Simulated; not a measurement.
The band gap in a series of structures.

Cell A: BaHI (P4/nmm), 6 atoms in the cell; this is a cell whose start was taken from, or built on, an entry of a structure database, and that this text hasn't matched to a measured one, k-point mesh 8×8×6 on the run's own vectors.
```xyz
6
Lattice="4.7383 0.0000 0.0000 0.0000 4.7383 0.0000 0.0000 0.0000 7.8876" Properties=species:S:1:pos:R:3 pbc="T T T"
I      2.3692     0.0000     5.2226
I      0.0000     2.3692     2.6649
Ba     2.3692     0.0000     1.3415
Ba     0.0000     2.3692     6.5460
H      0.0000     0.0000     0.0000
H      2.3692     2.3692     0.0000
```

Cell B: CaHCl (P4/nmm), 6 atoms in the cell; this is a cell whose start was taken from, or built on, an entry of a structure database, and that this text hasn't matched to a measured one, k-point mesh 10×10×6 on the run's own vectors.
```yaml
crystal:
  lattice:
    - [3.74412, 0.00000, 0.00000]
    - [0.00000, 3.74412, 0.00000]
    - [0.00000, 0.00000, 7.73173]
  atoms:
    - { symbol: Cl, position: [0.50000, 0.00000, 0.67641] }
    - { symbol: Cl, position: [0.00000, 0.50000, 0.32359] }
    - { symbol: H, position: [0.00000, 0.00000, 0.00000] }
    - { symbol: H, position: [0.50000, 0.50000, 0.00000] }
    - { symbol: Ca, position: [0.50000, 0.00000, 0.17269] }
    - { symbol: Ca, position: [0.00000, 0.50000, 0.82731] }
```

Plane-wave PAW calculations with the program, its default PAW set, cutoff 500 eV. The structures are at rest with PBE; other levels are single points on them. Neutral cells; Fermi-Dirac smearing of at most 0.05 eV in the solids, energies taken to zero width. The lattices are those relaxed with PBE, so at other levels the solids can be strained. The structures are the rest points that the relaxations reached, not proven lowest. Spin-orbit coupling is left out. A dispersion term ran beside these levels; it doesn't touch the electrons. Gaps are highest filled to lowest empty Kohn-Sham level on the run's k-point mesh, states of defects and surfaces included; edges off the mesh make the true gap smaller, and under 0.08 eV counts as none; a gap is called direct where the least direct separation is within 0.02 eV of it.

**Question.** Give the band gap (eV) at the level r2SCAN, cell by cell.

**Answer.** 
```
cell         r2SCAN
----  -------------
A     3.22 (direct)
B     4.38 (direct)
```

With r2SCAN the value of B exceeds that of A by 1.16 eV.
